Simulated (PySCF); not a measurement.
Gas-phase reaction: 3 SeF₆ + O₃ = 3 SeF₄ + 3 F₂O

Energies from PySCF, thermal terms from the rigid-rotor harmonic-oscillator model, ideal gas at 1 bar. † marks an energy on the PBE0/def2-TZVP geometry and frequencies; other levels use their own. CCSD(T) freezes the core. 6-31G* has spherical d functions here. All species are closed-shell singlets. Se: all electrons, no relativistic terms. CCSD(T) isn't extrapolated to the basis-set limit. The harmonic model lacks anharmonicity and excited electronic states, which grow with temperature; levels with a mode under 35 cm⁻¹ are left out. Strong static correlation: O₃. Warning, large T1 diagnostic: O₃ (CCSD(T)/def2-SVP†).

| level | ΔE electronic, kJ | ΔH°(298 K), kJ | ΔS°(298 K), J/K | ΔG°(2500 K), kJ |
|---|---|---|---|---|
| BLYP/def2-TZVP† | 742 | 718 | 496 | -459 |
| CCSD(T)/def2-SVP† | 1065 | 1041 | 496 | -137 |
| HF/6-31G* | 933 | 911 | 490 | -248 |
| M06-2X/def2-TZVP† | 1131 | 1106 | 496 | -71 |
| PBE/def2-TZVP† | 875 | 851 | 496 | -326 |
| PBE0/def2-QZVP† | 1013 | 988 | 496 | -189 |
| PBE0/def2-TZVP | 1012 | 988 | 496 | -189 |
ΔH° is lowest at BLYP/def2-TZVP† and highest at M06-2X/def2-TZVP†. No reference value is set beside these.
